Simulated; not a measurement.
Consider TcCl2 (1T sheet).

The cell holds 3 atoms: 1 Tc and 2 Cl. Cell: a = 3.234 Å, b = 3.234 Å, c = 30.112 Å, α = 90.0°, β = 90.0°, γ = 120.0°. Vacuum lies along c.

```xyz
3
Lattice="0.0000 2.2870 2.2870 2.2870 -2.2870 0.0000 17.3850 17.3850 -17.3850" Properties=species:S:1:pos:R:3
Tc    5.5298    5.5298   -5.5298
Cl    7.9385    5.6515   -5.6515
Cl    5.4081    5.4081   -3.1212
```

The structure was relaxed with PBEsol. The structure was generated from a model, not taken from a measurement. The runs that relaxed it are not among those shown. The program's search for lower electronic states was switched off, so nothing shows that the state found is the lowest. PAW set soft_2, made with PBE.

A constrained-RPA run (non-magnetic PBEsol; Tc t2g + anion p, bands v9 to v1, 6×6×1 mesh, medium accuracy) builds 9 functions on bands 8.9 eV wide, with 17.0 electrons in the window. The bare on-site interaction is 14.0 eV and the bare J 0.55 eV.

Estimate U, U′ and J.

On the Tc t2g shell, U = 3.84 eV (27 % of the bare value), U′ = 3.02 eV, J = 0.38 eV.

The parent state is non-magnetic and the interaction static (zero frequency); U depends on the window and the orbitals, so it belongs to this model alone. A window that holds the anion p bands defines a model with explicit ligands; its U belongs to that model and is not the U of DFT+U.

Run time: 3.2 min on 8 threads of Arm Neoverse V2, shared host (SCF and constrained RPA, PBEsol, TcCl2, 3 atoms, k-mesh 9×9×1, cutoff 500 eV, screening k-mesh 6×6×1).

[Paths, hosts, dates, memory and timing lines, banners, echoed tables and standing remarks are left out of the program output.]

[Logs are printed without paths, hosts, clocks, repeated set-up lines and the standing remarks that a program may print on its own settings, such as how far it seeks lower states.]

[Runs of the session that timed out or met a known fault of the program may be left out.]

[Hosts, paths, dates, database ids (printed as entryN), source tags and the programs' standing remarks are cut or masked in the printed files.]
